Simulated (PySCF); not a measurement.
Gas-phase reaction: H2BNH2 + H ⇌ BH3 + NH2

Method: PySCF energies plus ideal-gas RRHO corrections (1 bar). † marks an energy on the PBE0/def2-TZVP geometry and frequencies; other levels use their own. MP2 freezes the core. 6-31G* has spherical d functions here. Open shells (unrestricted): H (multiplicity 2), NH2 (multiplicity 2); the rest are closed-shell singlets. B3LYP is the form with VWN-RPA correlation. H2BNH2: computed as isolated molecules; such fragments, hydroxides, amides, oligomers or adducts are transient or little studied in the gas. MP2 isn't extrapolated to the basis-set limit; its ΔH°(298 K) is 192.8 kJ in def2-SVP and 177.9 kJ in def2-TZVPP. The harmonic model lacks anharmonicity and excited electronic states, which grow with temperature; levels with a mode under 35 cm⁻¹ are left out.

```json
[
 {"level": "B3LYP/6-31G*", "ΔE electronic, kJ": "144", "ΔH°(298 K), kJ": "140", "ΔS°(298 K), J/K": "40", "ΔG°(2500 K), kJ": "69"},
 {"level": "B3LYP/def2-TZVP†", "ΔE electronic, kJ": "146", "ΔH°(298 K), kJ": "141", "ΔS°(298 K), J/K": "40", "ΔG°(2500 K), kJ": "69"},
 {"level": "MP2/def2-SVP†", "ΔE electronic, kJ": "197", "ΔH°(298 K), kJ": "193", "ΔS°(298 K), J/K": "40", "ΔG°(2500 K), kJ": "120"},
 {"level": "MP2/def2-TZVPP†", "ΔE electronic, kJ": "182", "ΔH°(298 K), kJ": "178", "ΔS°(298 K), J/K": "40", "ΔG°(2500 K), kJ": "106"},
 {"level": "PBE/def2-TZVP†", "ΔE electronic, kJ": "179", "ΔH°(298 K), kJ": "174", "ΔS°(298 K), J/K": "40", "ΔG°(2500 K), kJ": "102"},
 {"level": "PBE0/def2-QZVP†", "ΔE electronic, kJ": "165", "ΔH°(298 K), kJ": "160", "ΔS°(298 K), J/K": "40", "ΔG°(2500 K), kJ": "88"},
 {"level": "PBE0/def2-TZVP", "ΔE electronic, kJ": "167", "ΔH°(298 K), kJ": "163", "ΔS°(298 K), J/K": "40", "ΔG°(2500 K), kJ": "90"},
 {"level": "LDA/def2-TZVP†", "ΔE electronic, kJ": "229", "ΔH°(298 K), kJ": "225", "ΔS°(298 K), J/K": "40", "ΔG°(2500 K), kJ": "152"},
 {"level": "ωB97X-V/def2-TZVP†", "ΔE electronic, kJ": "158", "ΔH°(298 K), kJ": "153", "ΔS°(298 K), J/K": "40", "ΔG°(2500 K), kJ": "81"}
]
```
ΔH° is lowest at B3LYP/6-31G* and highest at LDA/def2-TZVP†. No reference value is set beside these.
